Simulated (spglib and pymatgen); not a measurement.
Simulated powder pattern, Fe Kα, λ = 1.93735 Å (kinematic, ideal powder, no thermal factors, no anomalous dispersion; the 14 strongest lines at most, above 1 %, up to 2θ = 90°):

| 2θ (°) | I/Imax (%) |
|---|---|
| 27.93 | 9.1 |
| 32.28 | 29 |
| 40.71 | 100 |
| 51.42 | 60 |
| 52.23 | 12 |
| 57.71 | 12 |
| 59.53 | 7.5 |
| 62.03 | 5.1 |
| 67.56 | 24 |
| 76.34 | 4.3 |
| 80.92 | 30 |
| 81.56 | 5.7 |
| 84.69 | 4.8 |
| 89.70 | 25 |

Question: To which candidate does the pattern belong?
(A) PrFeGe3, I4mm (No. 107), a = b = 4.3056 Å, c = 9.9365 Å, α = β = γ = 90.00°
(B) PrCuGe, P-6m2 (No. 187), a = b = 4.1952 Å, c = 4.1960 Å, α = β = 90.00°, γ = 120.00°
(C) Pr(CoGe)2, I4/mmm (No. 139), a = b = 4.0031 Å, c = 10.3223 Å, α = β = γ = 90.00°
(D) PrGeAu, P6₃mc (No. 186), a = b = 4.4657 Å, c = 8.0288 Å, α = β = 90.00°, γ = 120.00°

Answer: D, PrGeAu, P6₃mc (No. 186), a = b = 4.4657 Å, c = 8.0288 Å, α = β = 90.00°, γ = 120.00°

Other candidates: PrCuGe, DFT-relaxed, Materials Project mp-1219977; Pr(CoGe)2, DFT-relaxed, Materials Project mp-4810; PrFeGe3, DFT-relaxed, Materials Project mp-1069147.

Coordinates from mp-1019094 of the Materials Project (computed, not measured). By spglib and pymatgen, symprec 0.01 Å.
